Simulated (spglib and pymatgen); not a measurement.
```
Er(FeGe)6
1.0
    5.11413     0.00000     0.00000
   -2.55706     4.42897     0.00000
    0.00000     0.00000     8.12007
Er Fe Ge
1 6 6
Direct
  0.00000   0.00000   0.00000
  0.50000   0.50000   0.74979
  0.50000   0.50000   0.25021
  0.00000   0.50000   0.74979
  0.00000   0.50000   0.25021
  0.50000   0.00000   0.74979
  0.50000   0.00000   0.25021
  0.66667   0.33333   0.00000
  0.33333   0.66667   0.00000
  0.66667   0.33333   0.50000
  0.33333   0.66667   0.50000
  0.00000   0.00000   0.65384
  0.00000   0.00000   0.34616
```

**Question.** Find the space group, the conventional cell and the occupied Wyckoff positions.

**Answer.** Hexagonal, point group 6/mmm, Pearson symbol hP13; the primitive cell holds 13 atoms. Sites, in one of the equivalent choices of origin:

Space group P6/mmm (No. 191); a = b = 5.114 Å, c = 8.120 Å, α = β = 90.00°, γ = 120.00°

```
atom  site  symmetry       x       y       z
----  ----  --------  ------  ------  ------
Er      1a     6/mmm  0.0000  0.0000  0.0000
Fe      6i       2mm  0.5000  0.5000  0.2502
Ge      2c      -6m2  0.3333  0.6667  0.0000
Ge      2d      -6m2  0.3333  0.6667  0.5000
Ge      2e       6mm  0.0000  0.0000  0.3462
```

Coordinates from mp-1104963 of the Materials Project (computed, not measured). By spglib and pymatgen, symprec 0.01 Å.
